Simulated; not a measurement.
# Stack of 2H-MoS2 under 2H-WSSe, upper layer turned by 180° in a perpendicular field, part 2 of 2

Wanted: the out-of-plane response of the stack of 2H-MoS2 under 2H-WSSe, upper layer turned by 180°. A positive field points along +c.

Plane-wave DFT, PBE-D3(BJ), built-in PAW.

So far. Step 2 (Relaxation): The lattice constant a goes from 3.215 to 3.185 Å.

## Step 3: Single point, field 0, start network

A sawtooth potential applies the field, turning back in the middle of the vacuum. With the dipole correction the typed value is the field outside the slab. The induced dipole is small, so the SCF threshold is tight.

The cell differs from the one that the last finished run ended in (c 50.817 → 27.374 Å).

input.yaml

```yaml
crystal:
  lattice:
    - [3.1852967043, 0.0, 0.0]
    - [-1.5926483521, 2.7585478645, 0.0]
    - [0.0, 0.0, 27.37402787]
  atoms:
    - { symbol: S, position: [0.3333333333, 0.6666666667, 0.3287787987] }
    - { symbol: Mo, position: [0.0, 0.0, 0.3856328466] }
    - { symbol: S, position: [0.3333333333, 0.6666666667, 0.4424465048] }
    - { symbol: Se, position: [0.0, 0.0, 0.5511728189] }
    - { symbol: W, position: [0.3333333333, 0.6666666667, 0.6144026673] }
    - { symbol: S, position: [0.0, 0.0, 0.6712212013] }
kpoints:
  mp_grid: { grid: [18, 18, 1] }
  band_path:
    path: [[0, 0, 0], [0.5, 0, 0], [0.33333333, 0.33333333, 0], [0, 0, 0]]
    npoints: 16
hamiltonian:
  xc: pbe
  dispersion: d3bj
scf:
  occupations: { method: fermi_dirac, width: 0.02585 }
  convergence: { dr2_threshold: 1.0e-10 }
efield:
  axis: 3
  dipole_correction: true
  ramp_position: 0.97
  ramp_width: 0.06
  amplitude: 0
output:
  dos: { projected: true, e_range: [-6, 5] }
  write_potential: true
  write_density: true
  volumetric_format: npy
  elf: true
```

Run with:

```console
$ dft run input.yaml --threads 2 --pin off --max-ram 3072MiB --backend cpu --events-out ev --progress --plain --runs-dir out
```

Numbers of over 12 decimals in the logs are rounded to 6 here.

Log:

```text
[...]
Crystal: 6 atoms, lattice volume = 240.530 Å³
Basis set: ecut = 420 eV, 4723 PW (Γ)
Bands: 38, of which v1, the nominal top of the filled ones, is band 31 counted from 1 (30 counted from 0)
Symmetry: 6 space group operations
[...]
k-points: 37 of 324 (time reversal used)
[...]
SCF iter   1: F=—  HF=-23523.022404 eV  |F-HF|=—  |Δ(HF+E_count)|=         —  Δρ=3.76e-3  dr2=4.88e-2  ethr=1.77e-3  p=-0.015 e·Å  D=-1.15e-2 V/Å  ΔV_dip=0.32 eV  dr2_dipole=9.12e-6  V_vac-E_F(+/−)=5.26/4.94 eV  ⟨swp⟩=10.8  Hψ=7079  notcnv=0  defer=1
efield: sawtooth ramp at fractional position 0.9700 (set: `efield.ramp_position`, or a place that a band, a saddle search or an elastic batch's reference lends), width 0.0600; the density the first Hamiltonian is built on has a dipole p = -0.015 e·Å; the dipole correction subtracts the counter field D = -1.15e-2 V/Å, which shifts the + side's vacuum level by +0.32 eV against the − side's; the planar-averaged density in the ramp window peaks in size at 2.6e-5 e/Å³
[...]
SCF iter   2: F=—  HF=-23523.025254 eV  |F-HF|=—  |Δ(HF+E_count)|=   2.85e-3  Δρ=2.05e-3  dr2=1.15e-2  ethr=7.86e-5  p=-0.015 e·Å  D=-1.14e-2 V/Å  ΔV_dip=0.31 eV  dr2_dipole=3.11e-3  V_vac-E_F(+/−)=5.24/4.93 eV  ⟨swp⟩=2.9  Hψ=2494  notcnv=0  defer=80
[...]
SCF iter  14: F=-23523.027451 eV  HF=-23523.027451 eV  |F-HF|=3.27e-11  |Δ(HF+E_count)|=  7.28e-12  Δρ=9.94e-8  dr2=5.66e-11  ethr=1.00e-12  p=-0.028 e·Å  D=-2.14e-2 V/Å  ΔV_dip=0.59 eV  dr2_dipole=1.62e-12  V_vac-E_F(+/−)=5.32/4.73 eV  ⟨swp⟩=9.1  Hψ=3723  notcnv=0
SCF 1 converged in 14 iterations: F = -23523.027451 eV  dr2 = 5.66e-11
[...]
NSCF: frozen V_eff on 49 k-points
efield: sawtooth ramp at fractional position 0.9700 (kept from the solve that this one continues, or follows in the run), width 0.0600; the density the first Hamiltonian is built on has a dipole p = -0.028 e·Å; the dipole correction subtracts the counter field D = -2.14e-2 V/Å, which shifts the + side's vacuum level by +0.59 eV against the − side's; the planar-averaged density in the ramp window peaks in size at 6.1e-6 e/Å³
WARN: The output density's exchange-correlation potential varies sharply where the density is thin. Do not read a vacuum level from v_tot or v_xc, or from such a field of the output density. On a cell that repeats whose density bears no net charge and no dipole along the vacuum's axis use v_es (v_loc + v_h of the components); under efield.dipole_correction with no amplitude use v_es + v_field, which holds any externa [...]
SCF converged after 14 iterations
Free energy (F): -23523.027451 eV
[...]
Internal energy: -23523.027451 eV  (E = F + TS)
E sigma→0 (E₀):  -23523.027451 eV
Fermi energy:    2.752492 eV
Dipole field:    D = -0.021406 V/Å  (p = -0.028455 e·Å, saw-weighted, corrected)
Work function:   Φ+ = 5.3184 eV   Φ− = 4.7325 eV
Levels:          The Fermi level and band energies are counted from a zero that moves with the ramp; work functions are not
[...]
--- Band table (eV; the first three rows and the last of 37) ---
  k-point 0: bands = [... 27 lower, 1.2243, 1.2243, 1.6656, 2.3080, 4.2708, 4.2708, 4.5301, 4.5301, ... 3 higher]
  k-point 1: bands = [... 27 lower, 1.1480, 1.1869, 1.6767, 2.2593, 4.2100, 4.3522, 4.4201, 4.4775, ... 3 higher]
  k-point 2: bands = [... 27 lower, 0.9622, 1.1124, 1.6194, 2.1101, 4.1025, 4.1805, 4.3291, 4.5748, ... 3 higher]
  k-point 36: bands = [... 27 lower, -0.5142, -0.0907, 1.4889, 2.3279, 3.1672, 4.3141, 4.4729, 5.0366, ... 3 higher]
```

Elapsed: 74 s, on 2 threads of Intel Xeon at 2.50GHz (Skylake/Cascade Lake), shared host; peak memory 0.73 GiB.

This step gave:

| Property | Result |
| --- | --- |
| dipole along the normal | -0.02845 e·Å |
| gap along the path | 0.8393 eV |
| smallest direct gap along the path | 0.8393 eV |
| step between the vacuum levels | 0.5860 eV |
| ionisation energy, upper face | 5.743 eV |
| electron affinity, upper face | 4.904 eV |
| ionisation energy, lower face | 5.157 eV |
| gap, the smaller of path and mesh | 0.8393 eV |

Running mean over a fixed 2.7 Å (it still follows the layers) of the planar mean; the ramp of the sawtooth is left out. Electron's electrostatic potential energy less the Fermi level against z:

z (Å), electron's electrostatic potential energy less the Fermi level (eV) and a bar from the least value:
```
        4        4.7 #############################
        5        4.7 #############################
        6        4.7 #############################
        7        3.9 ############################
        8       -0.5 ####################
        9       -6.2 ##########
       10      -11.9 
       11      -11.9 
       12       -7.2 ########
       13       -1.9 #################
       14       -0.8 ###################
       15       -4.1 ##############
       16      -10.0 ###
       17      -10.9 ##
       18       -8.6 ######
       19       -1.7 ##################
       20        3.2 ##########################
       21        5.2 ##############################
       22        5.3 ##############################
       23        5.3 ##############################
       24        5.3 ##############################
```

The density of states has structure finer than the step of the table below, so its rows give means over 0.25 eV, whole bins alone (the curve runs from -6 to 2.3 eV). Peaks (eV: height): -4.700: 14.9, -4.370: 15.8, -3.110: 11.7, -2.690: 9.27, -1.970: 7.58, 1.000: 10.00, 1.220: 8.01.

Density of states against energy, zero at the Fermi level of the run, which the smearing sets inside the gap; means over each step:

| energy (eV) | density of states (states/eV a cell) |
| --- | --- |
| -5.75 | 4.55 |
| -5.50 | 1.98 |
| -5.25 | 4.49 |
| -5.00 | 4.16 |
| -4.75 | 7.10 |
| -4.50 | 4.13 |
| -4.25 | 5.24 |
| -4.00 | 3.83 |
| -3.75 | 5.47 |
| -3.50 | 3.98 |
| -3.25 | 4.73 |
| -3.00 | 6.33 |
| -2.75 | 5.29 |
| -2.50 | 4.98 |
| -2.25 | 4.55 |
| -2.00 | 6.02 |
| -1.75 | 4.90 |
| -1.50 | 2.56 |
| -1.25 | 3.14 |
| -1.00 | 3.25 |
| -0.75 | 1.55 |
| -0.50 | 0.672 |
| -0.25 | 0 |
| 0.00 | 0 |
| 0.25 | 0 |
| 0.50 | 0.310 |
| 0.75 | 2.66 |
| 1.00 | 4.70 |
| 1.25 | 5.56 |
| 1.50 | 5.15 |
| 1.75 | 4.38 |
| 2.00 | 5.03 |

Projected DOS per atom over height of the atomic layer and energy from the Fermi level. Layers: S Mo S Se W S from below.

Values in states/eV, 22 rows by 6 columns, each cell a mean:
```
0.49 1.22 0.51 0.62 1.93 0.46
0.62 1.59 0.55 0.32 1.05 0.22
0.97 3.17 0.87 0.14 0.30 0.06
0.60 2.66 0.60 0.06 0.14 0.02
0.12 0.60 0.13 0.02 0.04 0.01
0.00 0.00 0.00 0.00 0.00 0.00
0.00 0.00 0.00 0.00 0.00 0.00
0.00 0.03 0.03 0.10 0.54 0.11
0.01 0.07 0.04 0.41 1.53 0.55
0.06 0.46 0.15 0.52 1.01 0.57
0.41 1.50 0.35 0.73 0.77 0.41
0.67 1.58 0.56 1.06 0.87 0.69
0.88 0.26 0.87 1.17 0.64 1.02
1.03 0.57 0.92 0.76 0.84 0.95
1.24 1.11 1.27 0.50 0.69 0.61
0.51 0.69 0.53 0.66 1.00 0.92
0.59 0.74 0.58 0.78 0.75 1.05
1.17 1.36 1.17 0.45 0.58 0.69
0.90 0.80 0.69 1.01 1.09 1.27
1.16 1.07 1.19 0.44 0.39 0.51
0.46 0.37 0.48 0.40 0.29 0.34
0.56 0.47 0.48 0.91 1.05 1.11
```
Columns: height of the atomic layer (Å) from 9 to 18.4 (not evenly spaced); rows upwards: energy from the Fermi level (eV) from -5.96 to 2.23.

The electronic bands at the labelled points (eV, zero at the Fermi level of the run, which the smearing sets inside the gap):

| point | band 28 | band 29 | band 30 | band 31 | band 32 | band 33 | band 34 | band 35 |
| --- | --- | --- | --- | --- | --- | --- | --- | --- |
| Γ | -1.53 | -1.53 | -1.09 | -0.44 | 1.52 | 1.52 | 1.78 | 1.78 |
| halfway | -2.11 | -1.90 | -1.86 | -1.32 | 0.97 | 1.12 | 1.55 | 2.00 |
| M | -2.25 | -1.87 | -1.39 | -1.27 | 1.00 | 1.52 | 2.49 | 2.53 |
| halfway | -3.04 | -2.65 | -1.57 | -0.77 | 0.89 | 1.75 | 2.12 | 2.23 |
| K | -3.27 | -2.84 | -1.26 | -0.42 | 0.41 | 1.56 | 1.72 | 2.28 |
| halfway | -2.24 | -2.01 | -1.87 | -1.13 | 0.66 | 1.20 | 1.31 | 1.74 |
| Γ | -1.53 | -1.53 | -1.09 | -0.44 | 1.52 | 1.52 | 1.78 | 1.78 |

Electrostatic potential energy in the ca plane at fractional y = 1.000, with atoms of Mo and Se and S within 0.2 Å of it. With pseudopotentials it is smooth inside the atoms' cores, unlike the true potential.

Ten even steps from '0' (-44 eV) to '9' (8 eV), each cell a mean:
```
99999999999999999999984000058999998567658888
99999999999999999999987311478999998755578888
99999999999999999998888777888889999987887767
99999999999999999998778888887789999999987556
99999999999999999998788888887789999998887657
99999999999999999999888644688899999866688778
99999999999999999999986100168999998556568888
99999999999999999999984000058999997577657998
```
Columns run along c (16.0 Å, from fractional 0.06 to 0.65 of the cell; values clipped at the 3rd and 97th percentile), rows up along a (3.2 Å). Atoms in or near the plane, at fractional coordinates: Mo at (0.39, 0.00), Se at (0.55, 0.00).

ELF in the ca plane at fractional y = 1.000, with atoms of Mo and Se and S within 0.2 Å of it. It is the smooth field of the valence electrons, not physical close to the nuclei.

Values, 5 rows by 16 columns, each cell a mean:
```
0.00 0.01 0.07 0.25 0.52 0.57 0.26 0.08 0.68 0.58 0.58 0.33 0.60 0.82 0.67 0.10
0.00 0.07 0.44 0.66 0.34 0.31 0.65 0.37 0.30 0.62 0.40 0.24 0.57 0.57 0.22 0.01
0.00 0.13 0.63 0.76 0.43 0.37 0.75 0.53 0.08 0.29 0.21 0.27 0.25 0.16 0.03 0.00
0.00 0.04 0.30 0.54 0.36 0.37 0.53 0.26 0.45 0.72 0.51 0.25 0.71 0.75 0.38 0.03
0.00 0.00 0.04 0.18 0.56 0.59 0.20 0.06 0.73 0.44 0.55 0.34 0.45 0.78 0.72 0.12
```
Columns run along c (16.0 Å, from fractional 0.20 to 0.79 of the cell), rows up along a (3.2 Å). Atoms in or near the plane, at fractional coordinates: Mo at (0.39, 0.00), Se at (0.55, 0.00), S at (0.67, 0.00).

Valence density in the ca plane at fractional y = 1.000, with atoms of Mo and Se and S within 0.2 Å of it. It is the smooth field of the valence electrons, not physical close to the nuclei.

Ten steps, logarithmic in the rise over the least value, from '0' (0 e/Å³) to '9' (33 e/Å³), each cell a mean:
```
00001356652100000147862111122232100000000000
00011234431110000123432111122221000000000000
00111111111111000011111112111110000000000000
01122111111221000000011122111000000000000000
01111111111211000001111122111100000000000000
00111123221111000012221111122211000000000000
00011245542100000135642111123332100000000000
00001356652100000248973111222122100000000000
```
Columns run along c (16.0 Å, from fractional 0.29 to 0.88 of the cell), rows up along a (3.2 Å). Atoms in or near the plane, at fractional coordinates: Mo at (0.39, 0.00), Se at (0.55, 0.00), S at (0.67, 0.00).

The gap is 0.84 eV, with the valence edge 5.74 eV and the conduction edge 4.90 eV under the upper vacuum level. Spin-orbit coupling, left out in this run, matters for the bands of elements this heavy.

## Step 4: Single point, field 0.1 V/Å

Edit input.yaml of step 3 so:

```diff
@@ -26,7 +26,6 @@
   dipole_correction: true
-  ramp_position: 0.97
-  ramp_width: 0.06
-  amplitude: 0
+  ramp_position: 0.9543
+  ramp_width: 0.0913
+  amplitude: 0.1
 output:
-  dos: { projected: true, e_range: [-6, 5] }
   write_potential: true
@@ -34,2 +33 @@
   volumetric_format: npy
-  elf: true
```

Log:

```text
[...]
Crystal: 6 atoms, lattice volume = 240.530 Å³
Basis set: ecut = 420 eV, 4723 PW (Γ)
Bands: 38, of which v1, the nominal top of the filled ones, is band 31 counted from 1 (30 counted from 0)
Symmetry: 6 space group operations
[...]
k-points: 37 of 324 (time reversal used)
[...]
k-point 0: bands = [... 27 lower, 1.2625, 1.2625, 1.6553, 2.3337, 4.2306, 4.2306, 4.4888, 4.4888, ... 3 higher]
  k-point 1: bands = [... 27 lower, 1.1860, 1.2124, 1.6709, 2.2870, 4.1692, 4.3127, 4.3788, 4.4355, ... 3 higher]
  k-point 2: bands = [... 27 lower, 0.9994, 1.1187, 1.6122, 2.1451, 4.0566, 4.1443, 4.2893, 4.5334, ... 3 higher]
  k-point 36: bands = [... 27 lower, -0.5373, -0.0530, 1.4490, 2.3651, 3.1268, 4.3528, 4.4422, 4.9966, ... 3 higher]
[key lines of the parts left out:]
SCF converged after 16 iterations
Free energy (F): -23523.027168 eV
Fermi energy:    2.749629 eV
Dipole field:    D = 0.017149 V/Å  (p = 0.022795 e·Å, saw-weighted, corrected)
```

The job ended after 86 s (2 threads; peak memory 0.72 GiB; 2.5 min of CPU time).

The dipole is 0.0228 e·Å, 0.0512 e·Å from its value without field, and the gap 0.762 eV.

## Step 5: Single point, field -0.1 V/Å

Edit input.yaml of step 4 so:

```diff
@@ -28,3 +28,3 @@
   ramp_width: 0.0913
-  amplitude: 0.1
+  amplitude: -0.1
 output:
```

Log:

```text
[...]
Crystal: 6 atoms, lattice volume = 240.530 Å³
Basis set: ecut = 420 eV, 4723 PW (Γ)
Bands: 38, of which v1, the nominal top of the filled ones, is band 31 counted from 1 (30 counted from 0)
Symmetry: 6 space group operations
[...]
k-points: 37 of 324 (time reversal used)
[...]
k-point 0: bands = [... 27 lower, 1.1851, 1.1851, 1.6736, 2.2852, 4.3106, 4.3106, 4.5713, 4.5713, ... 3 higher]
  k-point 1: bands = [... 27 lower, 1.1091, 1.1596, 1.6813, 2.2342, 4.2503, 4.3910, 4.4614, 4.5196, ... 3 higher]
  k-point 2: bands = [... 27 lower, 0.9239, 1.1045, 1.6272, 2.0771, 4.1474, 4.2170, 4.3684, 4.6161, ... 3 higher]
  k-point 36: bands = [... 27 lower, -0.4878, -0.1287, 1.5285, 2.2898, 3.2073, 4.2745, 4.5017, 5.0764, ... 3 higher]
[key lines of the parts left out:]
SCF converged after 18 iterations
Free energy (F): -23523.032857 eV
Fermi energy:    2.755993 eV
Dipole field:    D = -0.059929 V/Å  (p = -0.079661 e·Å, saw-weighted, corrected)
```

Wall time 80 s (2 threads); peak memory 0.72 GiB; 2.4 min of CPU time.

The dipole is -0.0797 e·Å, -0.0512 e·Å from its value without field, and the gap 0.917 eV.

## Step 6: Response, atoms held

This step: plane-wave DFT, PBE-D3(BJ), built-in PAW; response to a field along the normal, atoms held.

The dipoles give the slope, and the difference of two potentials shows where the field is screened.

Numbers from this step:

```yaml
equivalent_conductor_thickness_p_eps_0ae: 10.55 Å
distance_between_the_outer_atoms: 9.374 Å
```

The dipole of the cell by applied field:

| applied field (V/Å) | dipole of the cell (e·Å) |
| --- | --- |
| -0.1000 | -0.0797 |
| 0.0000 | -0.0285 |
| 0.1000 | 0.0228 |

Local field over the applied field, running mean. From the potentials at -0.1 and 0.1 V/Å; running mean over 2.8 Å. Local field over applied field against z:

| z (Å) | local field over applied field |
| --- | --- |
| 4.5 | 0.999 |
| 5.0 | 0.996 |
| 5.5 | 0.988 |
| 6.0 | 0.965 |
| 6.5 | 0.910 |
| 7.0 | 0.803 |
| 7.5 | 0.657 |
| 8.0 | 0.496 |
| 8.5 | 0.333 |
| 9.0 | 0.196 |
| 9.5 | 0.102 |
| 10.0 | 0.0556 |
| 10.5 | 0.0382 |
| 11.0 | 0.0460 |
| 11.5 | 0.0737 |
| 12.0 | 0.123 |
| 12.5 | 0.183 |
| 13.0 | 0.225 |
| 13.5 | 0.239 |
| 14.0 | 0.226 |
| 14.5 | 0.184 |
| 15.0 | 0.123 |
| 15.5 | 0.0724 |
| 16.0 | 0.0467 |
| 16.5 | 0.0357 |
| 17.0 | 0.0421 |
| 17.5 | 0.0678 |
| 18.0 | 0.122 |
| 18.5 | 0.228 |
| 19.0 | 0.373 |
| 19.5 | 0.537 |
| 20.0 | 0.695 |
| 20.5 | 0.835 |
| 21.0 | 0.928 |
| 21.5 | 0.973 |
| 22.0 | 0.990 |
| 22.5 | 0.997 |
| 23.0 | 0.999 |

Electrons, planar mean, per unit field. The induced electron density by z:

| z (Å) | induced electron density (e/Å³ per V/Å) |
| --- | --- |
| 5 | 1.4e-5 |
| 6 | 1.3e-4 |
| 7 | 9.9e-4 |
| 8 | 0.00362 |
| 9 | 9.7e-4 |
| 10 | -4.4e-4 |
| 11 | 2.4e-4 |
| 12 | -7.8e-4 |
| 13 | -0.00187 |
| 14 | 0.00178 |
| 15 | 7.6e-4 |
| 16 | -5.7e-4 |
| 17 | 1.9e-4 |
| 18 | -7.0e-4 |
| 19 | -0.00273 |
| 20 | -0.00190 |
| 21 | -2.9e-4 |
| 22 | -3.4e-5 |
| 23 | -3.6e-6 |

The smaller of the gaps on the path and on the k-mesh, counted as 0 under 0.03 eV. Table of gap by applied field:

| applied field (V/Å) | gap (eV) |
| --- | --- |
| -0.1000 | 0.917 |
| 0.0000 | 0.839 |
| 0.1000 | 0.762 |

By hand: between -0.1 and 0.1 V/Å the dipole changes by 0.1025 e·Å, a slope of 0.5123 e·Å²/V. A perfect conductor of thickness t has p = ε₀AEt, so t = 180.95 × 0.5123 / 8.787 = 10.55 Å (e/ε₀ = 180.95 V·Å, A in Å²).

The induced dipole is that of a conductor 10.55 Å thick.

## Step 7: Summary of results

```
gap without field                          : 0.839 eV
ionisation energy, upper face              : 5.74 eV
electron affinity, upper face              : 4.90 eV
step between the vacuum levels             : 0.586 eV
equivalent conductor thickness, atoms held : 10.5 Å
```

In words: The induced dipole equals that of a perfect conductor 10.55 Å thick, while the outer atoms lie 9.37 Å apart; an out-of-plane ε follows only once a thickness t is chosen, by 1 − 1/ε = 10.55 Å / t. The two faces differ: the vacuum level above lies 0.59 eV higher than the one below. The gap goes from 0.84 eV to 0.92 eV at -0.1 V/Å. With the field reversed the gap is 0.76 eV at 0.1 V/Å. Semilocal functionals give gaps that are too small, and excitons are not included. Spin-orbit coupling is left out, which matters for the bands of elements this heavy.

[Logs are printed without paths, hosts, clocks, repeated set-up lines and the standing remarks that a program may print on its own settings, such as how far it seeks lower states.]

[Hosts, paths, dates, database ids (printed as entryN), source tags and the programs' standing remarks are cut or masked in the printed files.]

[Maps of the electrostatic potential energy from the program leave out the sawtooth potential of an applied field or a dipole correction, so their vacuum need not be flat; planar profiles and work functions include it.]

[The density of states shown here was stored with 400 of the rows of the run's finer table, so its peaks can read low, often by over a quarter, or be missed, and its means over a window can be off by a tenth or more.]
